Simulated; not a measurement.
Output of an unnamed-code run (abridged):

```
WARN dft: RAYON_NUM_THREADS=1 ignored (pool sized by the plan → 1); use --threads N
scf.n_bands auto-derived: 57 (N_el = 93.0; filled up to band 47; 56 by the electrons, moments and atoms)
Pseudopotentials: kind: paw
Pseudopotential: Y, paw, valence charge 11
Pseudopotential: In, paw, valence charge 13
Pseudopotential: Rh, paw, valence charge 17
Crystal: 7 atoms, lattice volume = 160.093 Å³
Basis set: ecut = 420 eV, 3169 PW (Γ), exchange–correlation on 64×64×100 points (8 copies of the dense FFT grid, shifted against one another)
Bands: 57, of which v1, the nominal top of the filled ones, is band 47 counted from 1 (46 counted from 0)
Symmetry: 16 space group operations
Space group: P4/mmm (ITA 123), of the structure as read, at distance tolerance 5.4e-5 Å
k-points: 12 of 75
PAW frozen core: Y, regenerated for the run's functional, and the local potential with it
PAW frozen core: In, regenerated for the run's functional, and the local potential with it
PAW frozen core: Rh, regenerated for the run's functional, and the local potential with it
Initial density: superposition of atomic densities (chi_scale 0.1, normalization cell, long waves kept (reshape's long-wave potential 0.12 eV rms))
Initial wavefunctions: pseudopotential atomic-orbital guess
Eigensolver: davidson
Functional: x = pbesol(κ = 0.804, μ = 0.12345679012345678), c = pbesol(β = 0.046)
SCF iter   1: F=—  HF=-37776.985550 eV  |F-HF|=—  |Δ(HF+E_count)|=         —  Δρ=2.14e-1  dr2=2.55e2  ethr=3.10e-3  ⟨swp⟩=6.8  Hψ=2537  notcnv=0
all-band conjugate gradients solve this SCF's bands
preconditioner: auto → Kerker (q_TF=auto, 2.492 Å⁻¹)
SCF iter   2: F=—  HF=-37768.260222 eV  |F-HF|=—  |Δ(HF+E_count)|=    8.73e0  Δρ=9.84e-2  dr2=5.39e1  ethr=3.10e-3  ⟨swp⟩=3.0  Hψ=1519  notcnv=0
SCF iter   3: F=—  HF=-37765.340464 eV  |F-HF|=—  |Δ(HF+E_count)|=    2.92e0  Δρ=2.75e-2  dr2=6.72e0  ethr=3.10e-3  ⟨swp⟩=3.3  Hψ=1501  notcnv=0
SCF iter   4: F=—  HF=-37764.793273 eV  |F-HF|=—  |Δ(HF+E_count)|=   5.47e-1  Δρ=1.38e-2  dr2=1.84e0  ethr=3.10e-3  ⟨swp⟩=2.2  Hψ=879  notcnv=0
SCF iter   5: F=—  HF=-37764.596897 eV  |F-HF|=—  |Δ(HF+E_count)|=   1.96e-1  Δρ=5.61e-3  dr2=2.60e-1  ethr=1.98e-3  ⟨swp⟩=2.5  Hψ=807  notcnv=0
SCF iter   6: F=—  HF=-37764.565691 eV  |F-HF|=—  |Δ(HF+E_count)|=   3.12e-2  Δρ=2.00e-3  dr2=2.97e-2  ethr=2.79e-4  ⟨swp⟩=1.2  Hψ=732  notcnv=0
SCF iter   7: F=—  HF=-37764.561732 eV  |F-HF|=—  |Δ(HF+E_count)|=   3.96e-3  Δρ=3.11e-4  dr2=2.81e-4  ethr=3.19e-5  ⟨swp⟩=1.7  Hψ=758  notcnv=0
SCF iter   8: F=—  HF=-37764.561718 eV  |F-HF|=—  |Δ(HF+E_count)|=   1.38e-5  Δρ=1.57e-4  dr2=1.10e-4  ethr=3.02e-7  ⟨swp⟩=2.0  Hψ=1152  notcnv=0
SCF iter   9: F=—  HF=-37764.561705 eV  |F-HF|=—  |Δ(HF+E_count)|=   1.28e-5  Δρ=4.47e-5  dr2=9.57e-6  ethr=1.19e-7  ⟨swp⟩=2.8  Hψ=1203  notcnv=0
SCF iter  10: F=—  HF=-37764.561753 eV  |F-HF|=—  |Δ(HF+E_count)|=   4.74e-5  Δρ=1.25e-5  dr2=7.27e-7  ethr=1.03e-8  ⟨swp⟩=1.9  Hψ=700  notcnv=0
SCF iter  11: F=-37764.561753 eV  HF=-37764.561753 eV  |F-HF|=1.38e-8  |Δ(HF+E_count)|=   6.34e-8  Δρ=3.86e-6  dr2=5.71e-8  ethr=1.08e-10  ⟨swp⟩=6.8  Hψ=2789  notcnv=0
SCF 1 converged in 11 iterations: F = -37764.561753 eV  dr2 = 5.71e-8
SCF converged after 11 iterations
Free energy (F): -37764.561753 eV
Harris-Foulkes:  -37764.561753 eV  (|F-HF|=1.38e-8)
Internal energy: -37764.392812 eV  (E = F + TS)
E sigma→0 (E₀):  -37764.477282 eV
Entropy (-TS):   -0.168941 eV (-24.134 meV/atom)
Fermi energy:    12.408622 eV
--- Per-component energies (eV) ---
  E_band       = -319.811611
  E_kinetic    = 1951.496922
  E_local      = -7989.233435  (includes V_loc(G=0)·N_el)
  E_nonlocal   = 1969.838027
  E_hartree    = 3185.106779
  E_xc         = -1091.006366
  E_vxc        = -911.807170  (∫ρ·V_xc dr)
  E_paw        = -26990.611811  (= ΣΔE_a)
  E_vpaw       = -1710.322306  (= ΣTr[D̂ρ^β])
  E_aug_tail   = 0.000822  (compensation charges beyond the density's cutoff)
  E_ewald      = -8801.588242
  E_core_change = 1.604491  (= ΣΔE_core)
  E_smearing   = -0.168941  (= −TS)
  E_closure    = 0.000000  (closes the sum)
  Σ components = -37764.561753   (vs F -37764.561753, Δ=0.00e0)
--- Forces (eV/Å), atoms counted from 1 ---
  atom   1  Y     -0.00000000    -0.00000000     0.00000000
  atom   2  In     0.00000000     0.00000000    -0.04834640
  atom   3  In     0.00000000     0.00000000     0.04834640
  atom   4  In     0.00000000     0.00000000    -0.04834640
  atom   5  In     0.00000000     0.00000000     0.04834640
  atom   6  In     0.00000000    -0.00000000     0.00000000
  atom   7  Rh    -0.00000000     0.00000000     0.00000000
  max |Σ_I F_I| component: 4.16e-17 eV/Å
--- Stress (GPa, compression-positive) ---
       -1.957951       0.000000       0.000000
        0.000000      -1.957951       0.000000
        0.000000       0.000000      -2.103499
  P = ⅓ Tr σ = -2.0065 GPa (-20.065 kbar)
  The stress holds the Pulay correction. Without it, at fixed plane waves, as pw.x and ABINIT print it: P = -2.0309 GPa
--- Band table (eV; the first three rows and the last of 12) ---
  k-point 0: bands = ["-65.6572", "-33.6235", "-33.6235", "-33.5818", "-30.3448", "-10.4196", "-10.4088", "-10.4088", "-2.4470", "-2.3846", "-2.3156", "-2.2968", "-2.2949", "-2.2907", "-2.2907", "-2.2316", "-2.2316", "-2.2184", "-2.0799", "-2.0799", [...]
  k-point 1: bands = ["-65.6572", "-33.6235", "-33.6235", "-33.5818", "-30.3448", "-10.4201", "-10.4088", "-10.4088", "-2.4072", "-2.3703", "-2.3665", "-2.3665", "-2.3328", "-2.3008", "-2.2496", "-2.2443", "-2.1293", "-2.1293", "-2.0986", "-2.0851", [...]
  k-point 2: bands = ["-65.6572", "-33.6237", "-33.6235", "-33.5817", "-30.3446", "-10.4200", "-10.4188", "-10.4095", "-2.4195", "-2.3332", "-2.3024", "-2.3023", "-2.2654", "-2.2596", "-2.2517", "-2.2322", "-2.2203", "-2.1869", "-2.1190", "-2.1101", [...]
  k-point 11: bands = ["-65.6572", "-33.6240", "-33.6240", "-33.5812", "-30.3436", "-10.4330", "-10.4314", "-10.4152", "-2.3482", "-2.3239", "-2.3075", "-2.2763", "-2.2199", "-2.2075", "-2.1838", "-2.1717", "-2.1472", "-2.1363", "-2.1271", [...]
```

The structure:

```
CELL_PARAMETERS angstrom
      4.63782     0.00000     0.00000
      0.00000     4.63782     0.00000
      0.00000     0.00000     7.44293
ATOMIC_POSITIONS crystal
  Y  0.00000 0.00000 0.00000
  In 0.00000 0.50000 0.30143
  In 0.00000 0.50000 0.69857
  In 0.50000 0.00000 0.30143
  In 0.50000 0.00000 0.69857
  In 0.50000 0.50000 0.00000
  Rh 0.00000 0.00000 0.50000
```

Write an input that gives this output.

Other spellings and defaults could give the same log, and not every line can be read from it. The input that was run (DFT, PBEsol, plane waves, PAW files made with PBE):

Input for a build of the unnamed code from before 0.2:
```yaml
# YIn5Rh
crystal:
  lattice:
    - [4.637820, 0.000000, 0.000000]
    - [0.000000, 4.637820, 0.000000]
    - [0.000000, 0.000000, 7.442930]
  atoms:
    - { symbol: Y, position_ang: [0.000000, 0.000000, 0.000000] }
    - { symbol: In, position_ang: [0.000000, 2.318910, 2.243522] }
    - { symbol: In, position_ang: [0.000000, 2.318910, 5.199408] }
    - { symbol: In, position_ang: [2.318910, 0.000000, 2.243522] }
    - { symbol: In, position_ang: [2.318910, 0.000000, 5.199408] }
    - { symbol: In, position_ang: [2.318910, 2.318910, 0.000000] }
    - { symbol: Rh, position_ang: [0.000000, 0.000000, 3.721465] }
basis:
  ecutwfc: 420.0
kpoints:
  mp_grid: { grid: [5, 5, 3] }
hamiltonian:
  xc: pbesol
  pseudopotentials: { paw: { folder: ./paw }, kind: paw }
scf:
  occupations: { method: fermi_dirac, width: 0.136 }
output:
  forces: true
  eigenvalues: true
  stress: true
```

The starting cell comes from a database of computed structures (which also holds hypothetical and non-ambient phases and stackings), without a prior relaxation at this level. Spin polarisation is off. The unnamed code's pressure includes its estimate of the finite-basis (Pulay) stress.

The unnamed code is a first-principles code.
